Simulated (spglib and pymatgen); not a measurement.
# La2Rh7: a form to analyse

Here is the system:

```
CELL_PARAMETERS angstrom
      2.66919     1.54106    13.31711
     -2.66919     1.54106    13.31711
      0.00000    -3.08212    13.31711
ATOMIC_POSITIONS crystal
  La 0.05026 0.05026 0.05026
  La 0.94974 0.94974 0.94974
  La 0.14666 0.14666 0.14666
  La 0.85334 0.85334 0.85334
  Rh 0.50000 0.50000 0.50000
  Rh 0.27770 0.27770 0.27770
  Rh 0.72230 0.72230 0.72230
  Rh 0.38848 0.38848 0.38848
  Rh 0.61152 0.61152 0.61152
  Rh 0.00000 0.50000 0.50000
  Rh 0.50000 0.00000 0.50000
  Rh 0.50000 0.50000 0.00000
  Rh 0.60975 0.10945 0.60975
  Rh 0.39025 0.89055 0.39025
  Rh 0.60975 0.60975 0.10945
  Rh 0.39025 0.39025 0.89055
  Rh 0.10945 0.60975 0.60975
  Rh 0.89055 0.39025 0.39025
```

Q: Find the space group, the conventional cell and the occupied Wyckoff positions.

A: Trigonal, point group -3m, Pearson symbol hR18; the primitive cell holds 18 atoms. Sites, in one of the equivalent choices of origin:

Space group R-3m, hexagonal axes (No. 166); a = b = 5.338 Å, c = 39.951 Å, α = β = 90.00°, γ = 120.00°

| atom | site | symmetry | x | y | z |
|---|---|---|---|---|---|
| La | 6c | 3m | 0.0000 | 0.0000 | 0.0503 |
| La | 6c | 3m | 0.0000 | 0.0000 | 0.1467 |
| Rh | 3b | -3m | 0.0000 | 0.0000 | 0.5000 |
| Rh | 6c | 3m | 0.0000 | 0.0000 | 0.2777 |
| Rh | 6c | 3m | 0.0000 | 0.0000 | 0.3885 |
| Rh | 9e | .2/m | 0.0000 | 0.5000 | 0.0000 |
| Rh | 18h | .m | 0.5001 | 0.0002 | 0.1097 |

The structure is the DFT-relaxed one (GGA, GGA+U or r2SCAN) of Materials Project entry mp-1190346. By spglib and pymatgen, symprec 0.01 Å.
